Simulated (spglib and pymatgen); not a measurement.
## P₂Pb₄SO₁₂: one structure

Input:

```cif
data_O24P4Pb8S2
_chemical_formula_sum 'P4 Pb8 S2 O24'
_space_group_name_H-M_alt 'P 1'
_space_group_IT_number 1
_cell_length_a 9.24494
_cell_length_b 9.24494
_cell_length_c 9.24494
_cell_angle_alpha 109.662
_cell_angle_beta 109.662
_cell_angle_gamma 109.090
loop_
_space_group_symop_operation_xyz
  'x, y, z'
loop_
_atom_site_label
_atom_site_type_symbol
_atom_site_fract_x
_atom_site_fract_y
_atom_site_fract_z
_atom_site_occupancy
P1 P 0.37500 0.50059 0.62559 1
P2 P 0.49941 0.12500 0.87441 1
P3 P 0.87500 0.74941 0.37441 1
P4 P 0.25059 0.62500 0.12559 1
Pb1 Pb 0.98159 0.38865 0.25040 1
Pb2 Pb 0.61135 0.86175 0.59294 1
Pb3 Pb 0.13825 0.73119 0.74960 1
Pb4 Pb 0.26881 0.01841 0.40706 1
Pb5 Pb 0.76841 0.51881 0.90706 1
Pb6 Pb 0.13865 0.23159 0.75040 1
Pb7 Pb 0.61175 0.86135 0.09294 1
Pb8 Pb 0.48119 0.38825 0.24960 1
S1 S 0.75000 0.25000 0.50000 1
S2 S 0.00000 0.00000 0.00000 1
O1 O 0.69018 0.28649 0.00921 1
O2 O 0.71351 0.72272 0.40369 1
O3 O 0.27728 0.68097 0.99079 1
O4 O 0.31903 0.30982 0.59631 1
O5 O 0.05982 0.56903 0.09631 1
O6 O 0.03649 0.94018 0.50921 1
O7 O 0.47272 0.96351 0.90369 1
O8 O 0.43097 0.52728 0.49079 1
O9 O 0.88045 0.43290 0.65475 1
O10 O 0.56710 0.22185 0.44755 1
O11 O 0.77815 0.22570 0.34525 1
O12 O 0.77430 0.11955 0.55245 1
O13 O 0.86955 0.02430 0.05245 1
O14 O 0.18290 0.13045 0.15475 1
O15 O 0.97185 0.81710 0.94755 1
O16 O 0.97570 0.02815 0.84525 1
O17 O 0.38495 0.78638 0.31727 1
O18 O 0.21362 0.53089 0.59857 1
O19 O 0.46911 0.06768 0.68273 1
O20 O 0.93232 0.61505 0.40143 1
O21 O 0.36505 0.18232 0.90143 1
O22 O 0.53638 0.63495 0.81727 1
O23 O 0.28089 0.46362 0.09857 1
O24 O 0.81768 0.71911 0.18273 1
```

**Question.** Reduce this cell to its standard setting and name the space group.

**Answer.** Tetragonal, point group -42m, Pearson symbol tI76; the primitive cell holds 38 atoms. Sites, in one of the equivalent choices of origin:

Space group I-42d (No. 122); a = b = 10.650 Å, c = 10.725 Å, α = β = γ = 90.00°

| atom | site | symmetry | x | y | z |
|---|---|---|---|---|---|
| P | 8d | .2. | 0.3756 | 0.2500 | 0.1250 |
| Pb | 16e | 1 | 0.0783 | 0.1713 | 0.3099 |
| S | 4a | -4.. | 0.0000 | 0.0000 | 0.0000 |
| O | 16e | 1 | 0.2935 | 0.3028 | 0.0163 |
| O | 16e | 1 | 0.0512 | 0.1036 | 0.0793 |
| O | 16e | 1 | 0.4579 | 0.1407 | 0.0730 |

The structure is the DFT-relaxed one (GGA, GGA+U or r2SCAN) of Materials Project entry mp-1220066. By spglib and pymatgen, symprec 0.01 Å.
